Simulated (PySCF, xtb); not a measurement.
CH₄O₂Si, SMILES O=C([SiH3])O.

GFN2-xTB (xtb) at its own geometry gives an orbital gap of 3.63 eV and a dipole moment of 1.87 D.

The structure is a stationary point at ωB97X-D3(BJ)/def2-SVP. Other conformers were not sampled.

Question: What does PySCF with r2SCAN/def2-TZVPD give? (Estimate from the structure and the level; the computed values follow.)

Answer: gap 5.01 eV (levels -6.80 and -1.78 eV), dipole 1.42 D.
